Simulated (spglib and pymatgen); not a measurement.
Ce5Ga3: one structure

A powder of Ce$_{5}$Ga$_{3}$ is tetragonal.

Simulated powder pattern, Cu Kα, λ = 1.54184 Å (kinematic, ideal powder, no thermal factors, no anomalous dispersion; the 18 strongest lines at most, above 1 %, up to 2θ = 90°):

| 2θ (°) | I/Imax (%) |
|---|---|
| 22.93 | 18 |
| 31.35 | 27 |
| 31.47 | 92 |
| 33.92 | 100 |
| 34.92 | 61 |
| 35.03 | 95 |
| 38.19 | 42 |
| 44.21 | 31 |
| 48.72 | 14 |
| 54.43 | 20 |
| 54.93 | 18 |
| 55.88 | 18 |
| 56.79 | 22 |
| 58.21 | 22 |
| 65.69 | 17 |
| 67.20 | 12 |
| 69.97 | 20 |
| 75.77 | 19 |

**Question.** Index the lines and give the lattice centring and cell parameters.

**Answer.** Centring I, a = b = 11.820 Å, c = 5.706 Å, α = β = γ = 90.00°. Lines: 22.93° (211), 31.35° (002), 31.47° (321), 33.92° (420), 34.92° (202), 35.03° (411), 38.19° (222), 44.21° (521), 48.72° (620), 54.43° (442), 54.93° (710)+(550), 55.88° (323), 56.79° (602), 58.21° (413), 65.69° (642), 67.20° (660), 69.97° (831), 75.77° (424). The structure behind the pattern has space group I4/mcm (No. 140); the lines alone need not fix it.

Structure: Materials Project mp-542328, relaxed with DFT. Worked out with spglib and pymatgen to 0.01 Å.
